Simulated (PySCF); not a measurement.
Calculation: ωB97X-D3(BJ)/def2-TZVP // PBE0-D3(BJ)/def2-SVP (PySCF). Isolated molecules, 0 K electronic values unless said otherwise. One relaxed conformer stands for a flexible species; it need not be the lowest. Excitations are Tamm–Dancoff values on a coarser integration grid. The basis has no diffuse functions, so Rydberg states are missing or too high.

Reference species: [Ga(H)3(NH3)] (neutral, multiplicity 1).

* **S1 excitation (TDA)**: 6.81 eV
* **T1 excitation (TDA)**: 6.50 eV

Changed species: [Ga(H)3(O(CH3)2)] (adduct with O(CH3)2; the reference has adduct with NH3).

Problem. What does the change do to the S1 excitation (TDA) and T1 excitation (TDA)?

Solution. the S1 excitation (TDA) hardly moves; the T1 excitation (TDA) falls by 0.13 eV, to 6.37 eV.
